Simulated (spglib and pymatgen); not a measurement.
```cif
data_Al12Fe12Gd2
_chemical_formula_sum 'Gd2 Al12 Fe12'
_space_group_name_H-M_alt 'Immm'
_space_group_IT_number 71
_space_group_name_Hall '-I 2 2'
_cell_length_a 4.97371
_cell_length_b 8.60814
_cell_length_c 8.63139
_cell_angle_alpha 90.000
_cell_angle_beta 90.000
_cell_angle_gamma 90.000
loop_
_atom_site_label
_atom_site_type_symbol
_atom_site_symmetry_multiplicity
_atom_site_Wyckoff_symbol
_atom_site_fract_x
_atom_site_fract_y
_atom_site_fract_z
_atom_site_occupancy
Gd1 Gd 2 a 0.00000 0.00000 0.00000 1
Al1 Al 4 i 0.00000 0.00000 0.34765 1
Al2 Al 4 g 0.00000 0.33918 0.00000 1
Al3 Al 4 j 0.50000 0.00000 0.19705 1
Fe1 Fe 8 k 0.25000 0.25000 0.25000 1
Fe2 Fe 4 h 0.50000 0.23898 0.00000 1
```

Q: Decompose the zone-centre vibrations into irreducible representations and say which are IR or Raman active.

A: Point group mmm, 13 atoms in the primitive cell, 39 modes. Γ = 4Ag + 2B1g + 2B2g + 4B3g + 3Au + 8B1u + 8B2u + 8B3u. Acoustic: B1u + B2u + B3u. IR active: 7B1u + 7B2u + 7B3u. Raman active: 4Ag + 2B1g + 2B2g + 4B3g. Silent: 3Au. (Labels as in phonopy's character tables, standard setting.)

The structure is the DFT-relaxed one (GGA, GGA+U or r2SCAN) of Materials Project entry mp-1224928. By spglib and pymatgen, symprec 0.01 Å.
